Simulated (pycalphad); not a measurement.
# Phase fractions of Y-11.44Mg (wt.%)

All values are pycalphad results on the COST 507 light-alloy database (1999) (1 atm), not direct measurements. No gas phase is included, though pure Mg would boil below 1217 °C. These are 1990s assessments: newer ones move some temperatures and phases. Phase fractions are per mole of atoms. Diffusion is slow at the low end, where real alloys seldom reach equilibrium.

```tsv
T (°C)	LIQUID	BCC_A2	MGY_GAMMA	HCP_A3
1217	1.000	-	-	-
1137	0.545	0.455	-	-
1057	0.079	0.921	-	-
857	-	1.000	-	-
777	-	0.829	0.171	-
697	-	-	0.527	0.473
617	-	-	0.565	0.435
537	-	-	0.592	0.408
457	-	-	0.611	0.389
377	-	-	0.624	0.376
297	-	-	0.632	0.368
217	-	-	0.638	0.362
137	-	-	0.641	0.359
```

Database names, with the compositions (at.%) that they take in these runs: MGY_GAMMA: Y 50 Mg 50. BCC_A2 is bcc; HCP_A3 is hcp.
